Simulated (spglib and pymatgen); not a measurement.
**Pr2AlSi in Amm2**

Space group Amm2 (No. 38); a = 4.127 Å, b = 4.524 Å, c = 11.395 Å, α = 90.00°, β = 90.00°, γ = 90.00°

| atom | site | symmetry | x | y | z |
|---|---|---|---|---|---|
| Pr | 2a | mm2 | 0.0000 | 0.0000 | 0.6414 |
| Pr | 2b | mm2 | 0.5000 | 0.5000 | 0.8558 |
| Al | 2a | mm2 | 0.0000 | 0.0000 | 0.9344 |
| Si | 2b | mm2 | 0.5000 | 0.5000 | 0.5684 |

Question: Describe the stacking of atomic layers parallel to (100) and the surface mesh of an ideal cut.

Answer: Surface mesh 4.524 Å × 6.130 Å, angle 111.7°, area 25.78 Å². The stacking repeats (up to a lateral shift) every 4.127 Å. Layers (atoms within 0.1 Å grouped), per mesh:

```csv
layer,height (Å),atoms,gap to next (Å)
1,0.00,Pr Si,2.06
2,2.06,Al Pr,2.06
```

The structure is the DFT-relaxed one (GGA, GGA+U or r2SCAN) of Materials Project entry mp-1219910. By spglib and pymatgen, symprec 0.01 Å.
